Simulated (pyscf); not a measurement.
Thermochemistry of product channels of `[F][C]#[C][F]` + `[F][C]([F])[F]` [doublet] on the doublet surface, in kcal/mol, from ωB97M-D3(BJ)/def2-TZVP energies (ideal gas, 1 atm, RRHO with modes under 100 cm⁻¹ raised to 100, one conformer, R ln 2 for rigid chiral ones). Optimised with ωB97X-D3(BJ)/def2-SVP in PySCF.

```
products                                                   ΔE  ΔH(298 K)  ΔG(298 K)  ΔG(600 K)
---------------------------------------------------------  --  ---------  ---------  ---------
`[F][F]` + `[C]#[C][F]` [doublet] + `[F][C][F]` [singlet]   …     +169.8     +157.6     +145.3
`[F][C]=[C]([F])[C]([F])([F])[F]` [doublet]                 …      -55.0      -43.8      -32.3
```

**Question.** What belongs in the gaps?

**Answer.** 
- `[F][F]` + `[C]#[C][F]` [doublet] + `[F][C][F]` [singlet], ΔE: +174.1
- `[F][C]=[C]([F])[C]([F])([F])[F]` [doublet], ΔE: -56.8

These are energies of the channels, which say nothing of barriers.
